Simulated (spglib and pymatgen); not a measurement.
# Ba$_{2}$CeTaO$_{6}$ in C2/m

Space group C2/m (No. 12); a = 10.5795 Å, b = 6.1128 Å, c = 6.1565 Å, α = γ = 90.00°, β = 125.23°

| atom | site | symmetry | x | y | z |
|---|---|---|---|---|---|
| Ba | 4i | m | 0.2484 | 0.0000 | 0.7447 |
| Ce | 2a | 2/m | 0.0000 | 0.0000 | 0.0000 |
| Ta | 2d | 2/m | 0.0000 | 0.5000 | 0.5000 |
| O | 4i | m | 0.2699 | 0.0000 | 0.2165 |
| O | 8j | 1 | 0.0280 | 0.2668 | 0.2982 |

### Question
List all atoms of the conventional cell.

### Answer
20 atoms, in fractional coordinates:

```json
[
 {"atom": "Ba", "x": "0.2484", "y": "0.0000", "z": "0.7447"},
 {"atom": "Ba", "x": "0.2516", "y": "0.5000", "z": "0.2553"},
 {"atom": "Ba", "x": "0.7484", "y": "0.5000", "z": "0.7447"},
 {"atom": "Ba", "x": "0.7516", "y": "0.0000", "z": "0.2553"},
 {"atom": "Ce", "x": "0.0000", "y": "0.0000", "z": "0.0000"},
 {"atom": "Ce", "x": "0.5000", "y": "0.5000", "z": "0.0000"},
 {"atom": "Ta", "x": "0.0000", "y": "0.5000", "z": "0.5000"},
 {"atom": "Ta", "x": "0.5000", "y": "0.0000", "z": "0.5000"},
 {"atom": "O", "x": "0.2301", "y": "0.5000", "z": "0.7835"},
 {"atom": "O", "x": "0.2699", "y": "0.0000", "z": "0.2165"},
 {"atom": "O", "x": "0.7301", "y": "0.0000", "z": "0.7835"},
 {"atom": "O", "x": "0.7699", "y": "0.5000", "z": "0.2165"},
 {"atom": "O", "x": "0.0280", "y": "0.2668", "z": "0.2982"},
 {"atom": "O", "x": "0.0280", "y": "0.7332", "z": "0.2982"},
 {"atom": "O", "x": "0.4720", "y": "0.2332", "z": "0.7018"},
 {"atom": "O", "x": "0.4720", "y": "0.7668", "z": "0.7018"},
 {"atom": "O", "x": "0.5280", "y": "0.2332", "z": "0.2982"},
 {"atom": "O", "x": "0.5280", "y": "0.7668", "z": "0.2982"},
 {"atom": "O", "x": "0.9720", "y": "0.2668", "z": "0.7018"},
 {"atom": "O", "x": "0.9720", "y": "0.7332", "z": "0.7018"}
]
```

The structure is the DFT-relaxed one (GGA, GGA+U or r2SCAN) of Materials Project entry mp-1078874. Analysis: spglib and pymatgen, 0.01 Å.
